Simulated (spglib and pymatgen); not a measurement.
Total pair distribution g(r) of the ideal crystal, all pairs weighted alike, broadened by a Gaussian of σ = 0.08 Å:

```json
[
 {"r (Å)": "2.2", "g(r)": "0.00"},
 {"r (Å)": "2.3", "g(r)": "0.02"},
 {"r (Å)": "2.4", "g(r)": "0.56"},
 {"r (Å)": "2.5", "g(r)": "3.22"},
 {"r (Å)": "2.6", "g(r)": "3.90"},
 {"r (Å)": "2.7", "g(r)": "1.04"},
 {"r (Å)": "2.8", "g(r)": "0.54"},
 {"r (Å)": "2.9", "g(r)": "1.30"},
 {"r (Å)": "3.0", "g(r)": "1.14"},
 {"r (Å)": "3.1", "g(r)": "0.32"},
 {"r (Å)": "3.2", "g(r)": "0.03"},
 {"r (Å)": "3.3", "g(r)": "0.26"},
 {"r (Å)": "3.4", "g(r)": "1.66"},
 {"r (Å)": "3.5", "g(r)": "2.20"},
 {"r (Å)": "3.6", "g(r)": "0.77"},
 {"r (Å)": "3.7", "g(r)": "1.26"},
 {"r (Å)": "3.8", "g(r)": "1.94"},
 {"r (Å)": "3.9", "g(r)": "0.65"},
 {"r (Å)": "4.0", "g(r)": "0.10"},
 {"r (Å)": "4.1", "g(r)": "0.31"},
 {"r (Å)": "4.2", "g(r)": "0.38"},
 {"r (Å)": "4.3", "g(r)": "0.39"},
 {"r (Å)": "4.4", "g(r)": "2.09"},
 {"r (Å)": "4.5", "g(r)": "4.21"},
 {"r (Å)": "4.6", "g(r)": "2.72"},
 {"r (Å)": "4.7", "g(r)": "0.53"},
 {"r (Å)": "4.8", "g(r)": "0.03"},
 {"r (Å)": "4.9", "g(r)": "0.01"},
 {"r (Å)": "5.0", "g(r)": "0.14"},
 {"r (Å)": "5.1", "g(r)": "0.50"},
 {"r (Å)": "5.2", "g(r)": "0.38"},
 {"r (Å)": "5.3", "g(r)": "0.06"},
 {"r (Å)": "5.4", "g(r)": "0.00"},
 {"r (Å)": "5.5", "g(r)": "0.10"},
 {"r (Å)": "5.6", "g(r)": "0.81"},
 {"r (Å)": "5.7", "g(r)": "2.06"},
 {"r (Å)": "5.8", "g(r)": "2.32"},
 {"r (Å)": "5.9", "g(r)": "2.03"},
 {"r (Å)": "6.0", "g(r)": "1.08"}
]
```

Question: Which structure gives this pair distribution?
A) InSb, F-43m (No. 216), a = b = c = 6.6332 Å, α = β = γ = 90.00°
B) FeSb3, Im-3 (No. 204), a = b = c = 9.1635 Å, α = β = γ = 90.00°
C) FeSb2, Pnnm (No. 58), a = 5.6745 Å, b = 6.4844 Å, c = 3.4013 Å, α = β = γ = 90.00°
D) FeSb, P6₃/mmc (No. 194), a = b = 4.0148 Å, c = 5.0198 Å, α = β = 90.00°, γ = 120.00°

Answer: B, FeSb3, Im-3 (No. 204), a = b = c = 9.1635 Å, α = β = γ = 90.00°

Other candidates: FeSb2, DFT-relaxed, Materials Project mp-20714; InSb, DFT-relaxed, Materials Project mp-20012; FeSb, DFT-relaxed, Materials Project mp-2619.

Coordinates from mp-971669 of the Materials Project (computed, not measured). By spglib and pymatgen, symprec 0.01 Å.
